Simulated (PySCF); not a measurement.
Gas-phase reaction: Zn(OH)2 + 2 Cl2 ⇌ ZnCl2 + 2 HCl + O2

Method: PySCF energies plus ideal-gas RRHO corrections (1 bar). † marks an energy on the PBE0/def2-TZVP geometry and frequencies; other levels use their own. MP2 freezes the core. 6-31G* has spherical d functions here. Open shells (unrestricted): O2 (multiplicity 3); the rest are closed-shell singlets. B3LYP is the form with VWN-RPA correlation. Zn: all electrons, no relativistic terms. No R ln 2 is added for the mirror-image form of Zn(OH)2. Zn(OH)2: computed as isolated molecules; such fragments, hydroxides, amides, oligomers or adducts are transient or little studied in the gas. MP2 isn't extrapolated to the basis-set limit; its ΔH°(298 K) is -180.8 kJ in def2-SVP and -69.2 kJ in def2-TZVPP. The harmonic model lacks anharmonicity and excited electronic states, which grow with temperature; levels with a mode under 35 cm⁻¹ are left out. Soft modes under 120 cm⁻¹ make the harmonic entropy rough for ZnCl2.

| level | ΔE electronic, kJ | ΔH°(298 K), kJ | ΔS°(298 K), J/K | ΔG°(1200 K), kJ |
|---|---|---|---|---|
| B3LYP/6-31G* | -92 | -107 | 127 | -258 |
| B3LYP/def2-TZVP† | -76 | -92 | 124 | -240 |
| BLYP/def2-TZVP† | -63 | -78 | 124 | -226 |
| HF/def2-TZVP† | -213 | -229 | 124 | -377 |
| M06-2X/def2-TZVP† | -64 | -80 | 124 | -228 |
| MP2/def2-TZVPP† | -53 | -69 | 124 | -217 |
| PBE/def2-TZVP† | -62 | -77 | 124 | -225 |
| PBE0/def2-QZVP† | -76 | -92 | 124 | -239 |
| PBE0/def2-SVP† | -157 | -172 | 124 | -320 |
| PBE0/def2-TZVP | -88 | -103 | 124 | -251 |
| LDA/def2-TZVP† | -4 | -20 | 124 | -167 |
ΔH° is lowest at HF/def2-TZVP† and highest at LDA/def2-TZVP†. No reference value is set beside these.
